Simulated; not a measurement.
# Lattice and modes of Al(1−x)La(x)N (wurtzite start)

Aim: how do volume, mixing energy and zone-centre response change with x in Al(1−x)La(x)N (wurtzite start)?

Method: DFT LDA, scalar-relativistic, plane waves, PAW; PAW set soft_1.

### Step 1. Set-up

The structure is hexagonal, space group P6_3mc (No. 186). The conventional cell has a = 3.110 Å, b = 3.110 Å, c = 4.980 Å, α = 90.00°, β = 90.00°, γ = 120.00°. Nearest to N lie 4 Al at 1.88 to 1.90 Å. Nearest to Al lie 4 N at 1.88 to 1.90 Å. Farther neighbours and most contacts between anions are not listed.

Coordinates:

```xyz
8
Lattice="3.1100 0.0000 0.0000 0.0000 5.3867 0.0000 0.0000 0.0000 4.9800" Properties=species:S:1:pos:R:3 pbc="T T T"
N     0.0000    1.7956    1.8824
N     1.5550    4.4889    1.8824
N     1.5550    0.8978    4.3724
N     3.1100    3.5911    4.3724
Al    0.0000    1.7956    0.0000
Al    1.5550    4.4889    0.0000
Al    1.5550    0.8978    2.4900
Al    3.1100    3.5911    2.4900
```

### Step 2. First relaxation: x = 0

The cell for x = 0 and its atoms are relaxed from a typed start.

input.yaml reads:

```yaml
crystal:
  lattice:
    - [3.11, 0.0, 0.0]
    - [0.0, 5.38668, 0.0]
    - [0.0, 0.0, 4.98]
  atoms:
    - { symbol: "N", position: [0.0, 0.333333, 0.378] }
    - { symbol: "N", position: [0.5, 0.833333, 0.378] }
    - { symbol: "N", position: [0.5, 0.166667, 0.878] }
    - { symbol: "N", position: [1.0, 0.666667, 0.878] }
    - { symbol: Al, position: [0.0, 0.333333, 0.0] }
    - { symbol: Al, position: [0.5, 0.833333, 0.0] }
    - { symbol: Al, position: [0.5, 0.166667, 0.5] }
    - { symbol: Al, position: [1.0, 0.666667, 0.5] }
kpoints:
  mp_grid: { grid: [8, 5, 5] }
hamiltonian:
  xc: lda
  pseudopotentials: { kind: paw, paw: { folder: soft_1 }, xc_functional: pbe }
scf:
  occupations: { method: gaussian, width: 0.02 }
output:
  forces: true
  stress: true
  eigenvalues: true
relax:
  adjacent_minimum: "off"
  f_tol: 0.004
  max_steps: 80
  cell: { stress_tol: 0.04 }
```

Command:

```sh
dft run input.yaml --threads 8 --pin off --max-ram 16384MiB --backend cpu --events-out ev --progress --plain --runs-dir out
```

Numbers of over 12 decimals in the logs are rounded to 6 here.

What it wrote:

```text
Engine: dft, aarch64-unknown-linux-gnu
Pseudopotentials: kind: paw
Pseudopotential: N, paw, valence charge 5, recommended cutoff 420 eV (normal), soft_1/N.paw
Pseudopotential: Al, paw, valence charge 3, recommended cutoff 420 eV (normal), soft_1/Al.paw
Functional definition: SPW92
  exchange = slater_x
  correlation = pw_c
Crystal: 8 atoms, lattice volume = 83.428 Å³
[...]
- [0, -3.946614666072559e-18, 4.943147]
  atoms:
    - { symbol: N, position: [0, 0.333332, 0.379991] }
    - { symbol: N, position: [0.5, 0.833332, 0.379991] }
    - { symbol: N, position: [0.5, 0.166668, 0.879991] }
    - { symbol: N, position: [1.0, 0.666668, 0.879991] }
    - { symbol: Al, position: [0, 0.333334, -0.00199051] }
    - { symbol: Al, position: [0.5, 0.833334, -0.00199051] }
    - { symbol: Al, position: [0.5, 0.166666, 0.498009] }
    - { symbol: Al, position: [1.0, 0.666666, 0.498009] }
[key lines of the parts left out:]
SCF converged after 7 iterations
Free energy (F): -3559.425451 eV
Fermi energy:    9.303275 eV
P = ⅓ Tr σ = -0.0021 GPa (-0.021 kbar)
```

Wall time 8.7 s (8 threads of Arm Neoverse V2, shared host); peak memory 0.43 GiB.

Relaxation path:

```
step  energy less that of the first step (eV)  largest force component (eV/Å)  pressure (GPa)  volume (Å³)
   1                                   0.0000                          0.2421           -4.20        83.43
   2                                  -0.0236                          0.1829           -2.09        82.55
   3                                  -0.0360                          0.0446            0.26        81.62
   4                                  -0.0362                          0.0072           -0.04        81.72
   5                                  -0.0363                          0.0003            0.00        81.71
  6*                                  -0.0327                          0.0003           -0.09        81.71
   7                                  -0.0328                          0.0000            0.00        81.68
  8*                                  -0.0327                          0.0000            0.00        81.68
```

Relaxation steps marked * repeat the geometry before them on a plane-wave basis chosen anew for their cell, so energy and pressure can jump there.

Forces are held to the 8 operations that the run works with; a distortion that breaks them can't arise in this run.

```csv
cell as run,before,after,change
a (Å),3.110,3.089,-0.7 %
b (Å),5.387,5.350,-0.7 %
c (Å),4.980,4.943,-0.7 %
volume (Å³/atom),10.43,10.21,-2.1 %
```

The relaxed structure:

```xyz
8
Lattice="3.0886 0.0000 0.0000 0.0000 5.3496 0.0000 0.0000 0.0000 4.9431" Properties=species:S:1:pos:R:3 pbc="T T T"
N     0.0000    1.7832    1.8783
N     1.5443    4.4580    1.8783
N     1.5443    0.8916    4.3499
N     3.0886    3.5664    4.3499
Al    0.0000    1.7832   -0.0098
Al    1.5443    4.4580   -0.0098
Al    1.5443    0.8916    2.4617
Al    3.0886    3.5664    2.4617
```

This step gave:

| Quantity | Value |
| --- | --- |
| pressure | -0.002065 GPa |
| gap on the k-mesh | 4.416 eV |
| volume per atom | 10.21 Å³ |

The relaxation ends at 10.21 Å³/atom.

### Step 3. A member of the series: x = 0

The relaxation for x = 0 is finished with tight tolerances.

input.yaml, the sections that differ from step 2:

```yaml
crystal:
  lattice:
    - [3.0886275229, 0.0, 0.0]
    - [0.0, 5.3496406944, 0.0]
    - [0.0, 0.0, 4.9431470473]
  atoms:
    - { symbol: "N", position: [0.0, 0.333331925, 0.3799905056] }
    - { symbol: "N", position: [0.5, 0.833331925, 0.3799905056] }
    - { symbol: "N", position: [0.5, 0.166668075, 0.8799905056] }
    - { symbol: "N", position: [1.0, 0.666668075, 0.8799905056] }
    - { symbol: Al, position: [0.0, 0.3333340189, -0.0019905056] }
    - { symbol: Al, position: [0.5, 0.8333340189, -0.0019905056] }
    - { symbol: Al, position: [0.5, 0.1666659811, 0.4980094944] }
    - { symbol: Al, position: [1.0, 0.6666659811, 0.4980094944] }
scf:
  occupations: { method: fixed }
relax:
  adjacent_minimum: "off"
  f_tol: 0.001
  max_steps: 60
  cell: { stress_tol: 0.01 }
# kpoints, hamiltonian, output: as in step 2
```

What it wrote:

```text
[...]
Crystal: 8 atoms, lattice volume = 81.676 Å³
Basis set: ecut = 420 eV, 1595 PW (Γ)
Bands: 24, of which v1, the nominal top of the filled ones, is band 16 counted from 1 (15 counted from 0)
Symmetry: 8 space group operations
[...]
k-points: 45 of 200 (time reversal used)
[...]
atoms:
    - { symbol: N, position: [0.0, 0.333331925, 0.379991] }
    - { symbol: N, position: [0.5, 0.833331925, 0.379991] }
    - { symbol: N, position: [0.5, 0.166668075, 0.879991] }
    - { symbol: N, position: [1.0, 0.666668075, 0.879991] }
    - { symbol: Al, position: [0.0, 0.3333340189, -0.00199051] }
    - { symbol: Al, position: [0.5, 0.833334, -0.00199051] }
    - { symbol: Al, position: [0.5, 0.1666659811, 0.498009] }
    - { symbol: Al, position: [1.0, 0.6666659811, 0.498009] }
[key lines of the parts left out:]
SCF converged after 4 iterations
Free energy (F): -3559.425451 eV
Fermi energy:    7.095369 eV
P = ⅓ Tr σ = -0.0021 GPa (-0.021 kbar)
```

The job ended after 2.3 s (8 threads; peak memory 0.41 GiB; 17 s of CPU time).

Little changed from the start: no atom moved by 0.005 Å and no cell edge by 0.1 %.

The largest force component left is 0.043 meV/Å.

### Step 4. Zone-centre modes of the member: x = 0

The zone-centre modes follow for x = 0, with the response to a field. This cell is a multiple of the primitive cell of the parent lattice, whose zone-edge modes fold onto its centre.

input.yaml, as its differences from that of step 3:

```diff
@@ -22,9 +22,6 @@
 output:
-  forces: true
-  stress: true
   eigenvalues: true
-relax:
-  adjacent_minimum: "off"
-  f_tol: 0.001
-  max_steps: 60
-  cell: { stress_tol: 0.01 }
+phonons:
+  method: dfpt
+  dielectric: true
+  rigid_motions: translations
```

What it wrote:

```text
[...]
Crystal: 8 atoms, lattice volume = 81.676 Å³
Basis set: ecut = 420 eV, 1595 PW (Γ), exchange–correlation on 48×72×72 points (8 copies of the dense FFT grid, shifted against one another)
Bands: 24, of which v1, the nominal top of the filled ones, is band 16 counted from 1 (15 counted from 0)
Symmetry: 8 space group operations
k-points: 101 of 200 (irreducible under 1 space group operation, time reversal used)
[...]
SCF iter   1: F=—  HF=-3565.556506 eV  |F-HF|=—  |Δ(HF+E_count)|=         —  Δρ=1.38e-1  dr2=1.86e1  ethr=3.10e-3  ⟨swp⟩=4.7  Hψ=10237  notcnv=0  defer=550
[...]
SCF iter   8: F=-3559.425454 eV  HF=-3559.425454 eV  |F-HF|=4.55e-12  |Δ(HF+E_count)|=  3.09e-10  Δρ=1.02e-7  dr2=5.71e-12  ethr=1.00e-12  ⟨swp⟩=11.1  Hψ=16892  notcnv=0
SCF 1 converged in 8 iterations: F = -3559.425454 eV  dr2 = 5.71e-12
[...]
NSCF: frozen V_eff on 6 k-points
DFPT response loops at Γ: preconditioner auto → none (the input reference at scf.mixing.eps_inf says where Resta's filter doesn't serve); β = 0.50; Broyden in place of MSR1
── the response to a field inside a basis, on 8×6×6 k-points: an SCF that follows is theirs, and a resumed run solves both again ──
Bands: 17, of which v1, the nominal top of the filled ones, is band 16 counted from 1 (15 counted from 0)
k-points: 36 of 288 (time reversal used)
[...]
Eigensolver: Dense (36 Hₖ)
SCF iter   1: F=—  HF=-3559.417273 eV  |F-HF|=—  |Δ(HF+E_count)|=         —  Δρ=2.08e-4  dr2=7.60e-6  ethr=1.00e-1
[...]
SCF iter   4: F=-3559.417271 eV  HF=-3559.417271 eV  |F-HF|=5.92e-10  |Δ(HF+E_count)|=   9.48e-8  Δρ=3.09e-6  dr2=2.34e-9  ethr=1.31e-9
SCF 1 converged in 4 iterations: F = -3559.417271 eV  dr2 = 2.34e-9
[...]
SCF converged after 8 iterations
Free energy (F): -3559.425454 eV
[...]
Internal energy: -3559.425454 eV  (E = F + TS)
E sigma→0 (E₀):  -3559.425454 eV
Fermi energy:    7.095370 eV
[...]
--- Band table (eV; the first three rows and the last of 101) ---
  k-point 0: bands = [... 12 lower, 6.3868, 6.8673, 6.8673, 7.0954, 11.5112, 12.8282, 12.8357, 13.8319, ... 4 higher]
  k-point 1: bands = [... 12 lower, 6.2682, 6.2709, 6.8007, 6.8008, 12.1620, 12.2571, 12.9243, 13.9320, ... 4 higher]
  k-point 2: bands = [... 12 lower, 6.4271, 6.4272, 6.6305, 6.6305, 12.0743, 12.7215, 13.2740, 13.9421, ... 4 higher]
  k-point 100: bands = [... 12 lower, 5.7245, 5.7245, 6.1411, 6.1411, 12.3256, 12.3256, 13.0808, 13.0808, ... 4 higher]
--- Phonons (Γ-DFPT): 6 representative perturbations + reference, on 101 of 200 k-points (Σ response iterations 18) ---
  k mesh reduced under 1 symmetry operation, with k and −k counted as one. Each operation leaves every solved perturbation unchanged. A smaller set is not considered because the run solves the response to a homogeneous field
  ASR residual: 2.857e-5 → 0.000e0 eV/Å²; symmetrization residual: 1.041e-6 eV/Å²
  ASR residual per site (eV/Å²): 2.82e-5 2.82e-5 2.82e-5 2.82e-5 2.86e-5 2.86e-5 2.86e-5 2.86e-5
  Γ frequencies (cm⁻¹): 0.00 0.00 0.00 224.28 239.52 239.52 306.10 342.52 406.04 503.96 525.56 553.57 620.94 645.28 667.46 667.53 667.53 678.90 678.90 681.60 682.90 729.82 736.24 755.04
  ε∞ (high-frequency dielectric tensor):
        4.398108     0.000000     0.000000
        0.000000     4.398513     0.000000
        0.000000     0.000000     4.621325
  ε⁰ (static dielectric tensor: ions relaxed, cell fixed):
        8.010190    -0.000000     0.000000
       -0.000000     8.012691    -0.000000
        0.000000    -0.000000     9.510348
  ε⁰ − ε∞ (ionic part):
        3.612081    -0.000000     0.000000
       -0.000000     3.614178    -0.000000
        0.000000    -0.000000     4.889023
  softest optical mode at Γ: 224.28 cm⁻¹; the repairs (sum rule, projections) moved no ω² at Γ by more than (1.03 cm⁻¹)²
  Born effective charges Z* (e; rows j = field, columns β = displacement):
    site 0:
        -2.52386   -0.00000   -0.00000
         0.00000   -2.52458    0.00008
        -0.00000   -0.00003   -2.68561
    site 1:
        -2.52386   -0.00000   -0.00000
         0.00000   -2.52458    0.00008
        -0.00000   -0.00003   -2.68561
    site 2:
        -2.52386   -0.00000   -0.00000
        -0.00000   -2.52458   -0.00008
        -0.00000    0.00003   -2.68561
    site 3:
        -2.52386   -0.00000   -0.00000
        -0.00000   -2.52458   -0.00008
        -0.00000    0.00003   -2.68561
    site 4:
         2.52386    0.00000    0.00000
         0.00000    2.52458   -0.00001
         0.00000    0.00003    2.68561
    site 5:
         2.52386    0.00000    0.00000
         0.00000    2.52458   -0.00001
         0.00000    0.00003    2.68561
    site 6:
         2.52386    0.00000    0.00000
         0.00000    2.52458    0.00001
         0.00000   -0.00003    2.68561
    site 7:
         2.52386    0.00000    0.00000
         0.00000    2.52458    0.00001
         0.00000   -0.00003    2.68561
  Z* charge neutrality: 7.776e-3 e pre-enforcement
  solved inside a basis spanned on kpoints, on 8×6×6 k-points, its susceptibility summed on 12×6×8: ε∞ is read to err by 1.5e-2, Z* by 1.4e-2 e (field_mesh: kpoints solves on kpoints); Z* is corrected for what the basis lacks
  optical modes at Γ without the LO–TO term, one row a degenerate level:
      ω (cm⁻¹)  modes    IR ((D/Å)²/amu)
        224.28      1             0.0000
        239.52      1             0.0000
        239.52      1             0.0000
        306.10      1             0.0000
        342.52      1             0.0000
        406.04      1             0.0000
        503.96      1             0.0000
[...]
optical modes at Γ + LO–TO along q̂ = [1.0000, 0.0000, 0.0000]:
      ω (cm⁻¹)  modes    IR ((D/Å)²/amu)
[...]
optical modes at Γ + LO–TO along q̂ = [0.0000, 1.0000, 0.0000]:
      ω (cm⁻¹)  modes    IR ((D/Å)²/amu)
[...]
optical modes at Γ + LO–TO along q̂ = [0.0000, 0.0000, 1.0000]:
      ω (cm⁻¹)  modes    IR ((D/Å)²/amu)
[...]
645.28      1             0.0000
        667.46      1             0.0000
        667.53      1             0.0000
        667.53      1             0.0000
        678.90      1            63.7898
        678.90      1            63.7532
        681.60      1             0.0000
        682.90      1             0.0000
        729.82      1             0.0000
        736.24      1             0.0000
        755.04      1             0.0000
        890.77      1            72.1870
```

Elapsed: 29 s, on 8 threads; peak memory 1.1 GiB; 3.4 min of CPU time.

Numbers from this step:

- sum-rule residual before enforcement: 2.86e-5 eV/Å²
- miss of the charge sum rule: 0.007776 e
- estimated error of the dielectric tensor: 0.01467
- estimated error of the Born charges: 0.01367 e
- mean high-frequency dielectric constant: 4.473
- largest Born charge (third of the trace): -2.578 e
- mean static dielectric constant: 8.511
- top of the zone-centre spectrum with the field: 916.3 cm⁻¹
- highest mode at the zone centre of this cell (no LO-TO term): 755.0 cm⁻¹
- lowest mode at the zone centre of this cell, translations apart: 224.3 cm⁻¹

Without the LO-TO term. Patterns of degenerate modes are one choice out of their space. Modes at Γ, with each element's share of the kinetic energy:

| mode | frequency (cm⁻¹) | N % | Al % |
| --- | --- | --- | --- |
| 1 | 0.0 | 34 | 66 |
| 2 | 0.0 | 34 | 66 |
| 3 | 0.0 | 34 | 66 |
| 4 | 224.3 | 30 | 70 |
| 5 | 239.5 | 29 | 71 |
| 6 | 239.5 | 29 | 71 |
| 7 | 306.1 | 20 | 80 |
| 8 | 342.5 | 20 | 80 |
| 9 | 406.0 | 10 | 90 |
| 10 | 504.0 | 25 | 75 |
| 11 | 525.6 | 13 | 87 |
| 12 | 553.6 | 0 | 100 |
| 13 | 620.9 | 66 | 34 |
| 14 | 645.3 | 70 | 30 |
| 15 | 667.5 | 70 | 30 |
| 16 | 667.5 | 71 | 29 |
| 17 | 667.5 | 71 | 29 |
| 18 | 678.9 | 66 | 34 |
| 19 | 678.9 | 66 | 34 |
| 20 | 681.6 | 85 | 15 |
| 21 | 682.9 | 80 | 20 |
| 22 | 729.8 | 100 | 0 |
| 23 | 736.2 | 85 | 15 |
| 24 | 755.0 | 93 | 7 |

Displacements in mode 4 (224.3 cm⁻¹), the largest set to 1:
```
N1  -0.91  0.00  0.00
N2   0.91  0.00  0.00
N3  -0.91  0.00  0.00
N4   0.91  0.00  0.00
Al5 -1.00  0.00  0.00
Al6  1.00  0.00  0.00
Al7 -1.00  0.00  0.00
Al8  1.00  0.00  0.00
```

Displacements in mode 11 (525.6 cm⁻¹), the largest set to 1:
```
N1   0.00  0.36 -0.42
N2   0.00 -0.36  0.42
N3   0.00  0.36  0.42
N4   0.00 -0.36 -0.42
Al5  0.00  1.00  0.30
Al6  0.00 -1.00 -0.30
Al7  0.00  1.00 -0.30
Al8  0.00 -1.00  0.30
```

Levels of the cell without the LO-TO term. Infrared lines, with heights relative to the strongest:

| position (cm⁻¹) | lines merged | relative intensity |
| --- | --- | --- |
| 224 | 1 | 0.0 |
| 240 | 2 | 0.0 |
| 306 | 1 | 0.0 |
| 342 | 1 | 0.0 |
| 406 | 1 | 0.0 |
| 504 | 1 | 0.0 |
| 526 | 1 | 0.0 |
| 554 | 1 | 0.0 |
| 621 | 1 | 57 |
| 645 | 1 | 0.0 |
| 668 | 3 | 0.0 |
| 679 | 2 | 100 |
| 682 | 1 | 0.0 |
| 683 | 1 | 0.0 |
| 730 | 1 | 0.0 |
| 736 | 1 | 0.0 |
| 755 | 1 | 0.0 |

Without the field, and with the three translations set apart, the lowest mode of the cell is real, 224 cm⁻¹, and the highest lies at 755.0 cm⁻¹.

### Step 5. First relaxation: x = 1

The cell for x = 1 and its atoms are relaxed from a typed start.

System of this step: LaN. The structure is hexagonal, space group P6_3mc (No. 186). The conventional cell has a = 3.900 Å, b = 3.900 Å, c = 6.000 Å, α = 90.00°, β = 90.00°, γ = 120.00°. N has 4 La at 2.27 to 2.37 Å nearest. Nearest to La lie 4 N at 2.27 to 2.37 Å. Farther neighbours and most contacts between anions are not listed.

input.yaml reads:

```yaml
crystal:
  lattice:
    - [3.9, 0.0, 0.0]
    - [0.0, 6.755, 0.0]
    - [0.0, 0.0, 6.0]
  atoms:
    - { symbol: "N", position: [0.0, 0.333333, 0.378] }
    - { symbol: "N", position: [0.5, 0.833333, 0.378] }
    - { symbol: "N", position: [0.5, 0.166667, 0.878] }
    - { symbol: "N", position: [1.0, 0.666667, 0.878] }
    - { symbol: La, position: [0.0, 0.333333, 0.0] }
    - { symbol: La, position: [0.5, 0.833333, 0.0] }
    - { symbol: La, position: [0.5, 0.166667, 0.5] }
    - { symbol: La, position: [1.0, 0.666667, 0.5] }
kpoints:
  mp_grid: { grid: [8, 5, 5] }
hamiltonian:
  xc: lda
  pseudopotentials: { kind: paw, paw: { folder: soft_1 }, xc_functional: pbe }
scf:
  occupations: { method: gaussian, width: 0.02 }
output:
  forces: true
  stress: true
  eigenvalues: true
relax:
  adjacent_minimum: "off"
  f_tol: 0.004
  max_steps: 80
  cell: { stress_tol: 0.04 }
```

What it wrote:

```text
[...]
Crystal: 8 atoms, lattice volume = 158.067 Å³
Basis set: ecut = 420 eV, 3063 PW (Γ)
Bands: 40, of which v1, the nominal top of the filled ones, is band 32 counted from 1 (31 counted from 0)
Symmetry: 8 space group operations
[...]
k-points: 45 of 200 (time reversal used)
[...]
atoms:
    - { symbol: N, position: [5.938318362388578e-18, 0.333332, 0.401178] }
    - { symbol: N, position: [0.5, 0.833332, 0.401178] }
    - { symbol: N, position: [0.5, 0.166668, 0.901178] }
    - { symbol: N, position: [1.0, 0.666668, 0.901178] }
    - { symbol: La, position: [-5.938318362388581e-18, 0.333331, -0.023178] }
    - { symbol: La, position: [0.5, 0.833331, -0.023178] }
    - { symbol: La, position: [0.5, 0.166669, 0.476822] }
    - { symbol: La, position: [1.0, 0.666669, 0.476822] }
[key lines of the parts left out:]
SCF converged after 5 iterations
Free energy (F): -25811.416663 eV
Fermi energy:    10.432703 eV
P = ⅓ Tr σ = 0.0002 GPa (0.002 kbar)
```

It took 61 s on 8 threads; peak memory 0.82 GiB; 7.9 min of CPU time.

The steps of the relaxation:

```csv
step,energy less that of the first step (eV),largest force component (eV/Å),pressure (GPa),volume (Å³)
1,0.0000,0.8124,8.49,158.07
2,-0.2147,0.1690,-5.60,178.85
3,-0.4535,0.1784,-0.91,169.21
4,-0.4755,0.1210,0.08,167.01
5,-0.4824,0.0270,-0.12,166.73
6,-0.4829,0.0013,0.01,166.61
7*,-0.5042,0.0015,0.19,166.61
8,-0.5051,0.0001,0.03,166.65
9,-0.5051,0.0029,0.00,166.65
10,-0.5047,0.0268,-0.03,166.64
11,-0.5051,0.0000,0.00,166.65
12*,-0.5052,0.0001,0.00,166.65
```

Relaxation steps marked * repeat the geometry before them on a plane-wave basis chosen anew for their cell, so energy and pressure can jump there. Relaxation step 10 was tried and not accepted.

The run keeps the 8 symmetry operations that it works with, so distortions that break them were not tested.

```
     cell as run  before  after  change
           a (Å)   3.900  4.100  +5.1 %
           b (Å)   6.755  7.102  +5.1 %
           c (Å)   6.000  5.723  -4.6 %
volume (Å³/atom)   19.76  20.83  +5.4 %
```

The atoms that moved most (Å, as changes of fractional coordinates times the final cell):

| atom | dx | dy | dz | length |
| --- | --- | --- | --- | --- |
| La5 | 0.000 | 0.000 | -0.133 | 0.133 |
| La6 | 0.000 | 0.000 | -0.133 | 0.133 |
| La7 | 0.000 | 0.000 | -0.133 | 0.133 |
| La8 | 0.000 | 0.000 | -0.133 | 0.133 |
| N3 | 0.000 | 0.000 | 0.133 | 0.133 |
| N4 | 0.000 | 0.000 | 0.133 | 0.133 |
| N1 | 0.000 | 0.000 | 0.133 | 0.133 |
| N2 | 0.000 | 0.000 | 0.133 | 0.133 |

Final coordinates:

```
N La
1.0
     4.10030    0.00000    0.00000
     0.00000    7.10181    0.00000
     0.00000    0.00000    5.72292
N La
4 4
Direct
  0.00000 0.33333 0.40118
  0.50000 0.83333 0.40118
  0.50000 0.16667 0.90118
  0.00000 0.66667 0.90118
  0.00000 0.33333 0.97682
  0.50000 0.83333 0.97682
  0.50000 0.16667 0.47682
  0.00000 0.66667 0.47682
```

The relaxation ends at 20.83 Å³/atom.

The cell grew by 5.4 % in volume. From the first step to the last the energy fell by 0.505 eV, across changes of basis, and the largest move was 0.13 Å (La5 and 7 other atoms alike).

[end of part 1 of 3]

[Logs are printed without paths, hosts, clocks, repeated set-up lines and the standing remarks that a program may print on its own settings, such as how far it seeks lower states.]

[Hosts, paths, dates, database ids (printed as entryN), source tags and the programs' standing remarks are cut or masked in the printed files.]
